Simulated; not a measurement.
HGa, SMILES `[GaH]` (lower singlet) (charge 0, multiplicity 1). This singlet lies 2.07 eV below the relaxed triplet at the level composite: frozen-core CCSD(T) with HF/cc-pV5Z and the correlation energy extrapolated as X^-3 from cc-pVQZ and cc-pV5Z, plus CCSDT(Q) minus CCSD(T) in cc-pVTZ // B3LYP-D3(BJ)/def2-TZVP.

Z-matrix (Å, degrees):
```
Ga
H 1 1.6890
```
Charge 0, multiplicity 1.

Give the natural occupations of the active orbitals, the CASSCF energy and the corrected energy for frozen-core fic-MRCISD+Q@CASSCF(4e,5o)/cc-pVTZ // B3LYP-D3(BJ)/def2-TZVP.


* **natural occupations**: 1.98, 1.89, 0.05, 0.05, 0.03
* **CASSCF energy**: -1923.8803 Ha
* **corrected energy**: -1923.9899 Ha
* **weight of the reference**: 0.960
